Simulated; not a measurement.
The crystal is InGa3P4 (quasi-random alloy, started on the GaP lattice) (P1).

The cell holds 32 atoms: 4 In, 12 Ga and 16 P. Its edges and angles: a = 9.523 Å, b = 9.517 Å, c = 9.526 Å, α = 109.5°, β = 109.5°, γ = 109.5°. It derives from GaP.

```xyz
32
Lattice="-5.4990 5.4978 -5.4972 5.4936 5.4927 5.4974 5.5012 -5.4981 -5.4996" Properties=species:S:1:pos:R:3 pbc="T T T"
In    0.0147   -0.0032   -0.0246
Ga    2.7735    2.7432   -0.0119
In   -0.0153   -0.0462   -5.4773
In    2.7749    2.7434   -5.4805
Ga   -2.6690    5.4441   -2.7812
Ga    5.5198    2.6996    2.7214
Ga    2.7695   -0.0007   -2.7259
Ga    5.5165    2.7039   -2.7270
Ga    0.0162    5.4930   -0.0227
Ga   -2.7749    2.7463   -5.4821
Ga    5.4794    0.0431    0.0164
Ga    2.7270   -2.7433   -5.5285
Ga    2.7178    5.5457    2.7250
Ga   -0.0230    2.7912   -2.7235
Ga    2.6727    5.4923   -2.7189
In    5.4755   -2.7085   -2.7777
P     1.5311    1.3642    1.3844
P     4.0394    4.0373    1.4746
P     1.3526    1.3753   -3.9605
P     4.1386    4.1393   -3.9439
P    -1.2889    6.7925   -1.4445
P     1.4410   -1.4621   -1.4549
P     4.1328    1.3736   -1.3632
P     1.4453   -1.4312   -6.9602
P     1.3418    6.8727    1.3504
P    -1.3446    4.1015   -4.1678
P     6.8766    1.3710    1.3490
P     4.0379   -1.2824   -4.2346
P    -1.4428    1.4519   -1.4405
P     1.3618    4.1024   -1.3430
P    -1.5166    1.3719   -6.8628
P     6.8680   -1.2122   -1.3567
```

The structure was relaxed with LDA. The runs that relaxed it are not among those shown. PAW set soft_2, made with PBE.

Gaps computed with an electronic-structure code without a self-energy: LDA 1.31 eV and HSE06 2.16 eV.

Q: Estimate the G0W0@LDA gap with 2×2×2 mesh, 1182 empty bands, screening to 85 eV, default PAW files.

About 1.91 eV: on its mesh the run moves the gap from 1.31 eV by +0.60 eV. A band edge moves to another state on the way. Among the scalar-relativistic levels given, HSE06 is nearest (+0.25 eV). Bands and cutoff are finite, so the gap is not at the basis limit. The miss can reach some tenths of an eV and take either sign; the mesh is an error of its own. The many-body steps are scalar-relativistic: spin-orbit coupling is not in them.

Measured cost of this study's runs, whether or not they are used above (InGa3P4, 32 atoms, cutoff 420 eV), all on 1 × NVIDIA H100 80GB HBM3 (shared by up to 6 runs) with 3 threads of AMD EPYC 7R13 (Zen 3), shared host:

| run | level | k-mesh | empty bands | screening cutoff | frequencies | wall time |
| --- | --- | --- | --- | --- | --- | --- |
| SCF and bands | LDA | 4×4×4 | – | – | – | 23 s |
| G0W0 | LDA | 2×2×2 | 1182 | 85 eV | contour deformation | 97 s |
| SCF and bands | HSE06 | 2×2×2 | – | – | – | 2.3 min |

[Paths, hosts, dates, memory and timing lines, banners, echoed tables and standing remarks are left out of the program output.]

[Logs are printed without paths, hosts, clocks, repeated set-up lines and the standing remarks that a program may print on its own settings, such as how far it seeks lower states.]

[Runs of the session that timed out or met a known fault of the program may be left out.]

[Cells called generated may have been cut or substituted from an entry of the Crystallography Open Database or the Materials Project.]

[Hosts, paths, dates, database ids (printed as entryN), source tags and the programs' standing remarks are cut or masked in the printed files.]
